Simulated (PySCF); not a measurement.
Gas-phase reaction: ZrCl4 + 2 Br2 = ZrBr4 + 4 Cl

Energies from PySCF, thermal terms from the rigid-rotor harmonic-oscillator model, ideal gas at 1 bar. † marks an energy on the PBE0/def2-TZVP geometry and frequencies; other levels use their own. MP2 and CCSD(T) freeze the core. Open shells (unrestricted): Cl (multiplicity 2); the rest are closed-shell singlets. Spin-orbit splitting is ignored; it lowers the true energy and changes the entropy of Cl. Zr: scalar-relativistic def2 core potential, no spin-orbit coupling. Br: all electrons, no relativistic terms. MP2 isn't extrapolated to the basis-set limit. CCSD(T) isn't extrapolated to the basis-set limit.

| level | ΔH°(298 K), kJ |
|---|---|
| BLYP/def2-TZVP† | ? |
| CCSD(T)/def2-SVP† | 529 |
| HF/def2-TZVP† | ? |
| M06-2X/def2-TZVP† | 645 |
| MP2/def2-SVP† | ? |
| PBE/def2-SVP | 712 |
| PBE0/def2-QZVP† | 660 |
| PBE0/def2-SVP† | ? |
| r2SCAN/def2-TZVP† | 655 |
| ωB97X-V/def2-TZVP† | 653 |

### Question
What belongs in the gaps?

### Answer

- BLYP/def2-TZVP†, ΔH°(298 K), kJ: 651
- HF/def2-TZVP†, ΔH°(298 K), kJ: 324
- MP2/def2-SVP†, ΔH°(298 K), kJ: 534
- PBE0/def2-SVP†, ΔH°(298 K), kJ: 650
